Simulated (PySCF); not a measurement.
**From computed data to an observable: chemical shift, span and skew from a shielding tensor**

FH5O2Si2, SMILES O[Si@@H](F)O[SiH3]. Atoms are numbered in the order given.

```xyz
10

O      1.8171    -0.1417    -1.3904
Si     0.2884    -0.4700    -0.8908
F      0.2681    -1.8097     0.0279
O     -0.3031     0.7371     0.0523
Si    -1.1607     1.0764     1.4425
H      2.4561     0.1739    -0.7402
H     -0.5301    -0.7018    -2.0873
H     -2.3894     0.2363     1.5108
H     -1.5362     2.5143     1.4074
H     -0.3141     0.8109     2.6393
```
Charge 0, spin multiplicity 1.

Coordinates come from a B3LYP-D3(BJ)/def2-SVP optimisation. The structure was generated by enumeration; whether it is a known compound was not checked. Other conformers were not sampled.

GIAO shieldings from PBE/pcSseg-1 in PySCF, non-relativistic, no solvent. The symmetric part of the tensor of Si2 has the principal values 380.9, 389.5, 411.9 ppm. The same nucleus in TMS has σ = 335.4 ppm at this level (PySCF, at its B3LYP-D3(BJ)/def2-TZVP geometry).

Q: Work out the isotropic shielding, the ²⁹Si shift against TMS, the span and the skew.

A: 
σ(iso) = (σ11 + σ22 + σ33)/3 = 394.1 ppm. δ = σ(ref) − σ(iso) = 335.4 − (394.1) = -58.7 ppm.
Span Ω = σ33 − σ11 = 31.0 ppm. Skew κ = 3(σ(iso) − σ22)/Ω = 0.45. Tumbling in solution averages the tensor to δ; in a static solid the shielding alone would spread this spin-1/2 line over Ω.
